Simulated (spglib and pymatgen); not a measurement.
Space group Cmcm (No. 63); a = 10.316 Å, b = 7.992 Å, c = 10.573 Å, α = 90.00°, β = 90.00°, γ = 90.00°

| atom | site | symmetry | x | y | z |
|---|---|---|---|---|---|
| Dy | 4c | m2m | 0.0000 | 0.6162 | 0.2500 |
| Dy | 8e | 2.. | 0.2060 | 0.0000 | 0.0000 |
| Tl | 4c | m2m | 0.0000 | 0.0004 | 0.7500 |
| Tl | 8f | m.. | 0.0000 | 0.3012 | 0.0440 |
| Tl | 8g | ..m | 0.2275 | 0.2858 | 0.2500 |

### Question
What layers does a cut along (100) meet, and what is the surface unit cell?

### Answer
Surface mesh 7.992 Å × 10.573 Å, angle 90.0°, area 84.49 Å². The stacking repeats (up to a lateral shift) every 5.158 Å. Layers (atoms within 0.1 Å grouped), per mesh:

```tsv
layer	height (Å)	atoms	gap to next (Å)
1	0.00	Dy2 Tl6	2.13
2	2.13	Dy2	0.22
3	2.35	Tl2	0.46
4	2.81	Tl2	0.22
5	3.03	Dy2	2.13
```

Coordinates from mp-1189763 of the Materials Project (computed, not measured). (spglib and pymatgen; tolerance 0.01 Å.)
